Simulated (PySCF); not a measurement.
Gas-phase reaction: 4 AlCl2NH2 → 2 AlH + N2 + 2 AlCl3.NH3 + Cl2

Computed with PySCF and rigid-rotor harmonic-oscillator thermochemistry at 1 bar. † marks an energy on the PBE0/def2-TZVP geometry and frequencies; other levels use their own. 6-31G* has spherical d functions here. All species are closed-shell singlets. B3LYP is the form with VWN-RPA correlation. Adducts (AlCl3.NH3) have no counterpoise correction, and HF, PBE, BLYP, B3LYP and PBE0 lack dispersion. AlCl2NH2: computed as isolated molecules; such fragments, hydroxides, amides, oligomers or adducts are transient or little studied in the gas.

ωB97M-V/def2-TZVP† gives ΔH°(298 K) = 871 kJ.

### Question
What do B3LYP/6-31G*, r2SCAN/def2-TZVP†, PBE/def2-TZVP† give?

### Answer
B3LYP/6-31G*: 795 kJ; r2SCAN/def2-TZVP†: 955 kJ; PBE/def2-TZVP†: 865 kJ. For scale, ΔH°(298 K) is 871 kJ at this level, 894 kJ at ωB97X-V/def2-TZVP†, and runs from 774 to 1230 kJ over the 19 levels computed.
